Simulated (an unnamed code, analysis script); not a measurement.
**FeI2: exchange couplings from spin spirals, by hand**

Solve by hand for the leading couplings of FeI2 from a few spiral energies, and test them on the rest.

Method: PBEsol, PAW set soft_1, in the unnamed code.

The database entry behind the starting cell has ideal inner coordinates that were not refined, so it need not match the best structure at ambient conditions.

## 1. Set-up

The structure is trigonal, space group P-3m1 (No. 164). The conventional cell has a = 4.040 Å, b = 4.040 Å, c = 6.750 Å, α = 90.00°, β = 90.00°, γ = 120.00°. Nearest to Fe lie 6 I at 2.88 Å. Nearest to I lie 3 Fe at 2.88 Å. Farther neighbours and most contacts between anions are not listed.

## 2. One of the runs

input.yaml reads:

```yaml
crystal:
  lattice:
    - [4.04, 0.0, 0.0]
    - [-2.02, 3.4987426313, 0.0]
    - [0.0, 0.0, 6.75]
  atoms:
    - { symbol: Fe, position: [0.0, 0.0, 0.0], spin: 3.47, spin_axis: [1.0, 0.0, 0.0] }
    - { symbol: I, position: [0.3333333333, 0.6666666667, 0.25] }
    - { symbol: I, position: [0.6666666667, 0.3333333333, 0.75] }
kpoints:
  mp_grid: { grid: [12, 12, 8] }
hamiltonian:
  xc: pbesol
  pseudopotentials: { kind: paw, paw: { folder: soft_1 }, xc_functional: pbe }
scf:
  occupations: { method: fermi_dirac, width: 0.05 }
  max_iter: 120
  convergence: { dr2_threshold: 1.0e-08 }
  lower_state_search: "off"
basis:
  ecutwfc: 420.0
magnetization:
  noncollinear: true
  spin_spiral: { q: [0.5, 0.0, 0.5] }
checkpoint:
  read: start
```

Launch:

```console
dft run input.yaml --threads 1 --pin off --max-ram 2048MiB --backend cpu --events-out ev --progress --plain --runs-dir out
```

Numbers of over 12 decimals in the logs are rounded to 6 here.

Log:

```text
Warning: checkpoint.read: spin treatment differs: saved collinear, current noncollinear; the saved charge density seeds this run and the saved magnetisation is carried along the axis that this deck's starting moments share; the saved density holds an absolute magnetisation of 4.0e0 μB; saved orbitals and DFT+U occupations are not carried; the saved PAW projector densities are carried along that axis
[...]
E_nonlocal   = 534.054356
  E_hartree    = 3401.468835
  E_xc         = -319.490086
  E_vxc        = -357.158119  (∫ρ·V_xc dr)
  E_paw        = -10761.167713  (= ΣΔE_a)
  E_vpaw       = -985.395431  (= ΣTr[D̂ρ^β])
  E_aug_tail   = -0.006041  (compensation charges beyond the density's cutoff)
  E_ewald      = -5058.001936
  E_core_change = 1.003474  (= ΣΔE_core)
  E_smearing   = -0.037771  (= −TS)
  E_closure    = -0.000000  (closes the sum)
  Σ components = -19313.586124   (vs F -19313.586124, Δ=0.00e0)
[key lines of the parts left out:]
SCF converged after 17 iterations
Magnetization: |M| = 3.1618 μB,  M = (+3.1618, +0.0000, +0.0000) μB
Free energy (F): -19313.586124 eV
Fermi energy:    7.678893 eV
```

Run time: 13 min. Hardware: 1 thread of Arm Neoverse V2, shared host; peak memory 1.9 GiB.

## 3. The energies

All runs are this input with another q; energies count from q = 0, for the one Fe atom of the cell, with the moments at 90° to the axis. The moment in the atom's sphere stays within 3 % of 3.47 μB.

| q (reciprocal lattice) | E(q) − E(0) (meV) |
| --- | --- |
| (0.167, 0, 0) | 8.46 |
| (0.333, 0, 0) | 25.21 |
| (0.5, 0, 0) | 33.86 |
| (0.333, 0.333, 0) | 55.33 |
| (0.167, 0.167, 0) | 23.01 |
| (0, 0, 0.5) | ? |
| (0.167, 0, 0.5) | 3.13 |
| (0.333, 0, 0.5) | 27.43 |
| (0.5, 0, 0.5) | 36.81 |

Wanted: the energy at q = (0, 0, 0.5).

## 4. The model

With E = −Σ J_ij e_i·e_j over ordered pairs of unit vectors, a spiral of cone angle θ has e_i·e_j = cos²θ + sin²θ cos(2π q·n) for atoms a lattice vector n apart. So E(q) − E(0) = sin²θ Σ_shells J_s c_s(q), with c_s(q) = Σ_n [1 − cos(2π q·n)] over the vectors of shell s; here sin²θ = 1.

The nearest 3 shells of Fe: 6 atoms at 4.04 Å, 2 atoms at 6.75 Å and 6 atoms at 7.00 Å.

| q | c_1 | c_2 | c_3 |
| --- | --- | --- | --- |
| (0.167, 0, 0) | 2 | 0 | 5 |
| (0.333, 0, 0) | 6 | 0 | 9 |
| (0.5, 0, 0) | 8 | 0 | 8 |
| (0.333, 0.333, 0) | 9 | 0 | 0 |
| (0.167, 0.167, 0) | 5 | 0 | 8 |
| (0, 0, 0.5) | 0 | 4 | 0 |
| (0.167, 0, 0.5) | 2 | 4 | 5 |
| (0.333, 0, 0.5) | 6 | 4 | 9 |
| (0.5, 0, 0.5) | 8 | 4 | 8 |

## 5. Solving for the couplings

3 wavevectors fix 3 couplings:

- 6 J_1 + 0 J_2 + 9 J_3 = 25.21 meV, at q = (0.333, 0, 0)
- 9 J_1 + 0 J_2 + 0 J_3 = 55.33 meV, at q = (0.333, 0.333, 0)
- 2 J_1 + 4 J_2 + 5 J_3 = 3.13 meV, at q = (0.167, 0, 0.5)

The solution is J_1 = 6.15 meV, J_2 = -0.670 meV and J_3 = -1.30 meV. The other points test it:

| q | from the model (meV) | computed (meV) |
| --- | --- | --- |
| (0.167, 0, 0) | 5.81 | 8.46 |
| (0.5, 0, 0) | 38.80 | 33.86 |
| (0.167, 0.167, 0) | 20.36 | 23.01 |
| (0.333, 0, 0.5) | 22.53 | 27.43 |
| (0.5, 0, 0.5) | 36.12 | 36.81 |

At the withheld point, 0 × (6.15) + 4 × (-0.670) + 0 × (-1.30) = -2.68 meV.

## 6. An ordering temperature

In mean field, classical unit spins order at k_BT = (2/3) J(q*), where J(q) = J(0) − Σ J_s c_s(q) and q* makes it largest. Here J(0) = 6 × (6.15) + 2 × (-0.670) + 6 × (-1.30) = 27.8 meV. On a grid of twelfths the sum Σ J_s c_s is lowest, -2.68 meV, at q* = (0, 0, 0.5) (or a point equivalent to it), so J(q*) = 30.44 meV. T = 2 × 30.44 / (3 × 0.08617) = 236 K.

## 7. Outcome

- predicted at the withheld point: -2.68 meV
- computed there: -12.8 meV
- J_1: 6.15 meV
- J_2: -0.670 meV
- J_3: -1.30 meV
- mean-field temperature by hand: 236 K

In words: The model predicts -2.68 meV at the withheld point, and the run gave -12.8 meV, a miss of 15 % of the energy range, so the prediction fails. The points that fix the couplings were chosen among well-conditioned sets, weighing the miss at the visible test points against simple coefficients; there 3 shells miss by up to 4.9 meV, 7.2 % of the range. That is too much: this solution does not describe the spirals, and its couplings and temperature are no more than a scale. A least-squares fit of 5 shells to the points with a result, r.m.s. miss 0.94 meV, gives J_1 = 6.39, J_2 = 0.205 and J_3 = -1.24 meV and 320 K. Mean field leaves out fluctuations and runs high. No spin–orbit coupling is included. Without a U, semilocal functionals delocalise the d or f electrons of such compounds, which shrinks moments, overestimates superexchange, narrows or closes the gap and can change the order. Energies are free energies at a smearing of 0.05 eV, and with partly filled levels differences shift, at times strongly, as the smearing goes to zero. In doubt: the program's search for lower states was switched off, so a lower magnetic state than those reached may exist.

[Logs and program files are shortened in this print: banners, set-up blocks, solver, clock and traceback lines can be left out without a mark of their own.]

[Logs are printed without paths, hosts, clocks, repeated set-up lines and the standing remarks that a program may print on its own settings, such as how far it seeks lower states.]

[Hosts, paths, dates, database ids (printed as entryN), source tags and the programs' standing remarks are cut or masked in the printed files.]
